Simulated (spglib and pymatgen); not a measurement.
The cell below is in an arbitrary setting: basis, origin, orientation and order of atoms are not standard.

```
ErNiAs
1.0
    6.01593    -3.47330     0.00000
    2.00531     3.47330    15.11552
   -2.00531     3.47330    15.11552
As Er Ni
4 4 4
Direct
  0.32360   0.06274   0.14302
  0.49027   0.56274   0.14302
  0.06404   0.32230   0.62390
  0.23071   0.82230   0.62390
  0.02716   0.69252   0.88346
  0.27716   0.44252   0.38346
  0.77716   0.94252   0.38346
  0.52716   0.19252   0.88346
  0.74609   0.30692   0.65466
  0.97489   0.07812   0.11226
  0.80822   0.57812   0.11226
  0.57942   0.80692   0.65466
```

Question: Reduce this cell to its standard setting and name the space group.

Answer: Hexagonal, point group 6/mmm, Pearson symbol hP12; the primitive cell holds 12 atoms. Sites, in one of the equivalent choices of origin:

Space group P6₃/mmc (No. 194); a = b = 4.011 Å, c = 15.116 Å, α = β = 90.00°, γ = 120.00°

```
atom  site  symmetry       x       y       z
----  ----  --------  ------  ------  ------
Er      2b      -6m2  0.0000  0.0000  0.2500
Er      2a      -3m.  0.0000  0.0000  0.0000
Ni      4f       3m.  0.3333  0.6667  0.1356
As      4f       3m.  0.6667  0.3333  0.1202
```

Coordinates from mp-1212933 of the Materials Project (computed, not measured). Analysis: spglib and pymatgen, 0.01 Å.
